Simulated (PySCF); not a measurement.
Excitations are Tamm–Dancoff values on a coarser integration grid. The basis has no diffuse functions, so Rydberg states are missing or too high.

**C3H4O2, SMILES `O=C/C=C/O` (charge 0, multiplicity 1)**

All values below come from B3LYP-D3(BJ)/def2-TZVP in PySCF.

| Quantity | Result |
|---|---|
| HOMO | -7.07 eV |
| dipole moment | 0.832 e·Å |
| LUMO | -1.77 eV |
| HOMO–LUMO gap | 5.30 eV |
| S1 excitation (TDA) | 3.74 eV |
| S1 oscillator strength | 0.000 |
| brightest of the four lowest singlets (TDA) | 5.86 eV |
| T1 excitation (TDA) | 3.27 eV |
| S1–T1 gap (TDA) | 0.47 eV |
| vertical ionisation energy (Delta-SCF) | 9.60 eV |
| total energy | -267.2649 Ha |
| cost | very roughly 2.3 core-minutes |

Bonded distances (Å): O1–C2 1.214, C2–C3 1.461, C2–H6 1.109, C3–C4 1.342, C3–H7 1.085, C4–O5 1.340, C4–H8 1.083, O5–H9 0.967. Bond angles (°): O1–C2–C3 125.5, O1–C2–H6 120.1, C3–C2–H6 114.5, C2–C3–C4 120.8, C2–C3–H7 118.0, C4–C3–H7 121.2, C3–C4–O5 126.8, C3–C4–H8 121.0, O5–C4–H8 112.1, C4–O5–H9 110.4.
Charge 0, spin multiplicity 1.
